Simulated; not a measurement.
C (diamond structure; diamond), cell C216, started from the crystal, held near 4 GPa [in the run: it stayed crystalline; mean temperature 293 K (target 300 K); density 3.52 g/cm³; Γ point only, which a denser mesh shifts by -0.2 GPa in pressure and 0.01 eV/Å in forces]. 

Q: Sketch as numbers the mass-weighted velocity spectrum (vibrational or phonon density of states, unit area over THz) that the program with PBE gives.

A: 
```json
[
 {"f (THz)": "0.7", "total": "0.000"},
 {"f (THz)": "2.4", "total": "0.000"},
 {"f (THz)": "4.2", "total": "0.000"},
 {"f (THz)": "6.0", "total": "0.000"},
 {"f (THz)": "7.7", "total": "0.000"},
 {"f (THz)": "9.5", "total": "0.001"},
 {"f (THz)": "11.3", "total": "0.005"},
 {"f (THz)": "13.0", "total": "0.010"},
 {"f (THz)": "14.8", "total": "0.019"},
 {"f (THz)": "16.6", "total": "0.010"},
 {"f (THz)": "18.3", "total": "0.019"},
 {"f (THz)": "20.1", "total": "0.039"},
 {"f (THz)": "21.9", "total": "0.038"},
 {"f (THz)": "23.6", "total": "0.017"},
 {"f (THz)": "25.4", "total": "0.030"},
 {"f (THz)": "27.2", "total": "0.029"},
 {"f (THz)": "28.9", "total": "0.027"},
 {"f (THz)": "30.7", "total": "0.036"},
 {"f (THz)": "32.5", "total": "0.028"},
 {"f (THz)": "34.2", "total": "0.067"},
 {"f (THz)": "36.0", "total": "0.10"},
 {"f (THz)": "37.8", "total": "0.072"},
 {"f (THz)": "39.5", "total": "0.016"},
 {"f (THz)": "41.3", "total": "0.000"},
 {"f (THz)": "43.1", "total": "0.000"}
]
```
Each row is the mean over a bin 1.8 THz wide; the run resolves 1.5 THz. So small a cell holds few wavevectors, so the spectrum is spikier than the bulk's.
